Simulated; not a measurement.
# PbSe2 monolayer (2H): following an unstable mode

Wanted: the energy along a soft mode of PbSe2 monolayer (2H) and the structure at the end.

Method: DFT LDA, scalar-relativistic, plane waves, PAW.

Most raw output is cut from this account.

### Step 1. Set-up

The cell holds 3 atoms: 1 Pb and 2 Se. Cell: a = 3.774 Å, b = 3.774 Å, c = 30.460 Å, α = 90.0°, β = 90.0°, γ = 120.0°. Vacuum lies along c.

### Step 2. The dispersion

The cell comes from relaxations at this level that are not shown. Stability and thermal properties need the whole zone. Linear response on a 3×3×1 q mesh gives force constants as far as a supercell of that size would.

Input file input.yaml:

```yaml
crystal:
  lattice:
    - [3.7739076425, 0.0, 0.0]
    - [-1.8869538212, 3.2682998899, 0.0]
    - [0.0, 0.0, 30.46]
  atoms:
    - { symbol: Pb, position: [0.3333333333, 0.6666666667, 0.3282994091] }
    - { symbol: Se, position: [0.6666666667, 0.3333333333, 0.3875029088] }
    - { symbol: Se, position: [0.6666666667, 0.3333333333, 0.2690959093] }
  periodic: [true, true, false]
kpoints:
  mp_grid: { grid: [12, 12, 1] }
hamiltonian:
  xc: lda
scf:
  occupations: { method: methfessel_paxton, width: 0.15 }
output:
  eigenvalues: true
phonons:
  method: dfpt
  qmesh: [3, 3, 1]
  temperatures: { t_max: 1000, t_step: 50 }
  qpath:
    path:
      - [0.0, 0.0, 0.0]
      - [0.5, 0.0, 0.0]
      - [0.33333333, 0.33333333, 0.0]
      - [0.0, 0.0, 0.0]
    npoints: 10
```

Run with:

```console
> dft run input.yaml --threads 8 --pin off --max-ram 14336MiB --backend cpu --events-out ev --progress --plain --runs-dir out
```

The job ended after 2.9 min (8 threads of Arm Neoverse V2, shared host; peak memory 2.4 GiB; 22 min of CPU time).

Numbers from this step:

```
gap on the k-mesh                                       : 0 eV
sum-rule residual before enforcement                    : 4.51e-5 eV/Å²
lowest frequency on the path                            : -58.93 cm⁻¹
point group                                             : -6m2
highest frequency on the path or at a solved wavevector : 179.3 cm⁻¹
area per atom                                           : 4.111 Å²
highest optical mode at the zone centre (no LO-TO term) : 174.9 cm⁻¹
lowest optical zone-centre mode                         : -58.93 cm⁻¹
lowest mode on the q mesh (acoustic modes at Γ apart)   : -58.93 cm⁻¹
```

Frequencies (cm⁻¹) solved at each irreducible wavevector; negative means imaginary. Frequencies by wavevector, by row:

```csv
q in reciprocal lattice units,star,mode 1,mode 2,mode 3,mode 4,mode 5,mode 6,mode 7,mode 8,mode 9
0 0 0,1,-58.9,-58.9,0,0,0,110.7,110.7,142.6,174.9
0 0.3333 0,6,-26.6,-21.7,36.8,87.1,87.6,108,114.8,135.6,173.8
0.3333 0.3333 0,2,-52.4,72.8,90.2,95.1,97.5,98.6,116.9,132.6,179.3
```

Interpolated from a 3×3×1 q mesh. Phonon branches along the path, in cm⁻¹:

```csv
point,branch 1,branch 2,branch 3,branch 4,branch 5,branch 6,branch 7,branch 8,branch 9
Γ,-59,-59,0,0,0,111,111,143,175
halfway,-37,-34,32,67,71,108,113,139,173
M,4,18,40,102,105,107,118,129,176
halfway,-47,57,66,100,100,104,124,127,178
K,-52,73,90,95,97,99,117,133,179
halfway,-50,36,42,74,75,107,116,137,173
Γ,-59,-59,0,0,0,111,111,143,175
```

Symmetry leaves 3 wavevectors to solve. The lowest mode among them, the acoustic zeros apart, lies at Γ and is imaginary, 58.9i cm⁻¹, so the energy falls along it.

### Step 3. The mode frozen in, largest atomic shift 0 Å

The mode followed lies at q = (0.333, 0.333, 0) with frequency 52.4i cm⁻¹, one of the unstable modes though not the softest. At small amplitude the distorted cell has space group no. 150 by a symmetry search on the positions. The undistorted cell that holds it gives the zero of energy on the same k mesh.

System of this step: PbSe2 monolayer (2H). The cell holds 9 atoms: 3 Pb and 6 Se. Its edges and angles: a = 6.537 Å, b = 6.537 Å, c = 30.460 Å, α = 90.0°, β = 90.0°, γ = 60.0°. It derives from PbSe2. Vacuum lies along c.

Input file input.yaml:

```yaml
crystal:
  lattice:
    - [5.6608614637, 3.2682998899, 0.0]
    - [0.0, 6.5365997798, 0.0]
    - [0.0, 0.0, 30.46]
  atoms:
    - { symbol: Pb, position: [0.0, 0.3333333333, 0.3282994091] }
    - { symbol: Pb, position: [0.3333333333, 0.6666666667, 0.3282994091] }
    - { symbol: Pb, position: [0.6666666667, 1.0, 0.3282994091] }
    - { symbol: Se, position: [0.3333333333, 1.0, 0.3875029088] }
    - { symbol: Se, position: [0.6666666667, 0.3333333333, 0.3875029088] }
    - { symbol: Se, position: [1.0, 0.6666666667, 0.3875029088] }
    - { symbol: Se, position: [0.3333333333, 1.0, 0.2690959093] }
    - { symbol: Se, position: [0.6666666667, 0.3333333333, 0.2690959093] }
    - { symbol: Se, position: [1.0, 0.6666666667, 0.2690959093] }
  periodic: [true, true, false]
kpoints:
  mp_grid: { grid: [6, 6, 1] }
hamiltonian:
  xc: lda
scf:
  occupations: { method: methfessel_paxton, width: 0.15 }
output:
  forces: true
  stress: true
  eigenvalues: true
```

Run time: 6.4 s. Hardware: 8 threads; peak memory 2.8 GiB.

This step gave:

```
energy from the undistorted cell : 0 meV/atom
```

### Step 4. The mode frozen in, largest atomic shift 0.6 Å

The atoms are moved along the unstable eigenvector, the largest shift by 0.6 Å, with the cell fixed.

Input file input.yaml:

```yaml
crystal:
  lattice:
    - [5.6608614637, 3.2682998899, 0.0]
    - [0.0, 6.5365997798, 0.0]
    - [0.0, 0.0, 30.46]
  atoms:
    - { symbol: Pb, position: [0.0, 0.3333333333, 0.3122093584] }
    - { symbol: Pb, position: [0.3333333333, 0.6666666667, 0.3282990907] }
    - { symbol: Pb, position: [0.6666666667, 1.0, 0.3443897781] }
    - { symbol: Se, position: [0.2273423982, 1.0529963164, 0.3875027288] }
    - { symbol: Se, position: [0.7196600625, 0.3863298745, 0.3875029088] }
    - { symbol: Se, position: [1.0529936943, 0.5606757316, 0.3875030889] }
    - { symbol: Se, position: [0.4393242684, 0.9470036836, 0.2690957292] }
    - { symbol: Se, position: [0.6136732708, 0.2803367922, 0.2690959093] }
    - { symbol: Se, position: [0.9470063057, 0.7726576017, 0.2690960893] }
  periodic: [true, true, false]
kpoints:
  mp_grid: { grid: [6, 6, 1] }
hamiltonian:
  xc: lda
scf:
  occupations: { method: methfessel_paxton, width: 0.15 }
output:
  forces: true
  stress: true
  eigenvalues: true
```

It took 6.8 s on 8 threads; peak memory 2.8 GiB.

Numbers from this step:

```
energy from the undistorted cell : -91.83 meV/atom
```

The energy, extrapolated to zero smearing, is -91.83 meV/atom against the undistorted cell.

### Step 5. Energy along the mode, all amplitudes (two of the runs are shown above)

An imaginary frequency means negative curvature, so the energy should fall and then rise again as anharmonic terms take over.

This step gave:

```yaml
depth_at_the_lowest_point_sampled: 91.83 meV/atom
largest_atomic_shift_at_that_point: 0.6 Å
```

Table of energy from the parent by largest atomic shift:

```csv
largest atomic shift (Å),energy from the parent (meV/atom)
0.000,0
0.040,-0.708
0.080,-2.77
0.140,-8.06
0.220,-18.3
0.320,-34.7
0.450,-61.3
0.600,-91.8
```

Displacement at unit largest shift by atom:

```csv
atom,x (Å),y (Å),z (Å),size
Pb1,0.00,0.00,-0.82,0.82
Pb2,0.00,0.00,0.00,0.00
Pb3,0.00,0.00,0.82,0.82
Se4,-1.00,0.00,0.00,1.00
Se5,0.50,0.87,0.00,1.00
Se6,0.50,-0.87,0.00,1.00
Se7,1.00,0.00,0.00,1.00
Se8,-0.50,-0.87,0.00,1.00
Se9,-0.50,0.87,0.00,1.00
```

The lowest of the steps tried is the last one, at 0.6 Å, 91.8 meV/atom below the parent; the bottom of the well need not coincide with a step.

### Step 6. Relaxation from the frozen mode

Starting from the lowest point found, all atoms and the cell are let go, so that strain and other modes of the same symmetry can join in.

input.yaml: that of step 4 with these lines changed.

```diff
@@ -26 +26,6 @@
   eigenvalues: true
+relax:
+  adjacent_minimum: "off"
+  f_tol: 0.002
+  max_steps: 120
+  cell: { stress_2d_tol: 0.005 }
```

It took 99 s on 8 threads; peak memory 2.8 GiB.

The steps of the relaxation:

```csv
step,energy less that of the first step (eV),largest force component (eV/Å),volume (Å³)
1,0.0000,0.7387,1127.10
2,-0.2222,0.1709,1130.97
3,-0.2669,0.0968,1124.12
4,-0.2848,0.1145,1133.69
5,-0.3059,0.0606,1130.06
6,-0.3112,0.0870,1101.02
7,-0.3138,0.0430,1098.14
8,-0.3174,0.0242,1108.65
9,-0.3178,0.0049,1106.95
10,-0.3179,0.0015,1106.76
11,-0.3179,0.0002,1106.65
12*,-0.3172,0.0002,1106.65
```

Relaxation steps marked * repeat the geometry before them on a plane-wave basis chosen anew for their cell, so energy and pressure can jump there.

The run keeps the 6 symmetry operations that it works with, so distortions that break them were not tested.

```csv
cell as run,before,after,change
a (Å),6.537,6.477,-0.9 %
b (Å),6.537,6.477,-0.9 %
```

The atoms that moved most (Å, along periodic axes as changes of fractional coordinates times the final cell, across vacuum about the mean position):

```csv
atom,dx,dy,dz,length
Se8,-0.316,-0.125,0.017,0.341
Se6,0.316,-0.125,-0.017,0.341
Se4,-0.266,-0.211,-0.017,0.341
Se5,-0.050,0.336,-0.017,0.341
Se7,0.266,-0.211,0.017,0.341
Se9,0.050,0.336,0.017,0.341
Pb1,0.000,0.000,-0.223,0.223
Pb3,0.000,0.000,0.223,0.223
```

Numbers from this step:

```yaml
area_per_atom: 4.037 Å²
```

The distorted start has space group P321; the relaxation ends in P321.

### Step 7. The new phase in its own primitive cell

The relaxed structure is symmetrised, reduced to its primitive cell and relaxed tightly, as its phonons need.

Input file input.yaml:

```yaml
crystal:
  lattice:
    - [5.6092647702, 3.238510525, 0.0]
    - [0.0, 6.4770210501, 0.0]
    - [0.0, 0.0, 30.46]
  atoms:
    - { symbol: Pb, position: [0.0, 0.3333333333, 0.3048876275] }
    - { symbol: Pb, position: [0.3333333333, 0.6666666667, 0.3282994091] }
    - { symbol: Pb, position: [0.6666666667, 1.0, 0.3517111906] }
    - { symbol: Se, position: [0.1798600487, 1.0440864283, 0.3869317882] }
    - { symbol: Se, position: [0.710753095, 0.4427201896, 0.3869317882] }
    - { symbol: Se, position: [1.1093868563, 0.5131933821, 0.3869317882] }
    - { symbol: Se, position: [0.4868066179, 0.8906131437, 0.2696670299] }
    - { symbol: Se, position: [0.5572798104, 0.289246905, 0.2696670299] }
    - { symbol: Se, position: [0.9559135717, 0.8201399513, 0.2696670299] }
  periodic: [true, true, false]
kpoints:
  mp_grid: { grid: [6, 6, 1] }
hamiltonian:
  xc: lda
scf:
  occupations: { method: methfessel_paxton, width: 0.15 }
output:
  forces: true
  stress: true
  eigenvalues: true
relax:
  adjacent_minimum: "off"
  f_tol: 0.001
  max_steps: 60
  cell: { stress_2d_tol: 0.002 }
```

Elapsed: 22 s, on 8 threads; peak memory 2.8 GiB; 2.9 min of CPU time.

Little changed from the start: no atom moved by 0.005 Å and no cell edge by 0.1 %.

The largest force component left is 0.20 meV/Å, within the tolerances set.

### Step 8. The phases reached

The phases reached along the modes that were followed are set side by side.

Energies are those of the first relaxation, on the mesh of the frozen mode; space group, volume and gap are those of the last relaxation. Phases, by row:

```csv
mode frozen in,space group,energy from parent (meV/atom),volume (Å³/atom),gap on mesh (eV),lowest zone-centre optical mode (cm⁻¹),largest shift (Å)
parent,P-6m2,0,125.2,0,–,–
"q = (0, 0, 0), 59i cm⁻¹",P-3m1,-189.9,132.2,0,86.4,1.5
"q = (0, 0, 0), 59i cm⁻¹",C222,-99.46,148.5,0.49,15.7,1.148
"q = (0, 0, 0), 59i cm⁻¹",P-3m1,-189.9,132.2,0,86.4,1.5
"q = (0.333, 0.333, 0), 52i cm⁻¹",P321,-127,123,0,–,0.887
```

### Step 9. What came out

* unstable mode of the parent: q = (0.333, 0.333, 0), 52i cm⁻¹
* depth at the lowest point sampled: 91.8 meV/atom
* largest atomic shift at that point: 0.6 Å
* space group reached (within 0.01 Å): P321
* energy gained over the parent (first relaxation, on the mesh of the frozen mode): 127 meV/atom
* area per atom, phase reached: 4.04 Å²

In words: Along this mode the structure falls into P321, 127 meV/atom below the parent. At the parent's cell the well is 91.83 meV/atom deep on the steps tried, with its lowest point at a shift of 0.6 Å. That is the last step tried, so the steps alone don't bracket the bottom of the well. Relaxing atoms and cell changes the gain by +35.12 meV/atom against the lowest step (energies at zero smearing). The modes of the phase reached were not computed on this path. Of the 4 patterns followed to their end from this parent, this one ends 63.0 meV/atom above the lowest, P-3m1. Each path keeps the symmetry of its pattern, so a lower phase may lie along a pattern not tried. With no gap, or one that is small against the smearing, the frequencies hang on the k mesh and the smearing, most of all near Kohn anomalies. In a sheet or slab the interpolated bending branch near Γ is rough, since the rotational sum rule isn't imposed. Spin-orbit coupling is left out, which can matter for the heavy elements here. A phonon run warned that its eigensolver left some bands unconverged in a pass. The starting cell was built on a prototype and not taken from a measurement.

[Logs are printed without paths, hosts, clocks, repeated set-up lines and the standing remarks that a program may print on its own settings, such as how far it seeks lower states.]

[Hosts, paths, dates, database ids (printed as entryN), source tags and the programs' standing remarks are cut or masked in the printed files.]
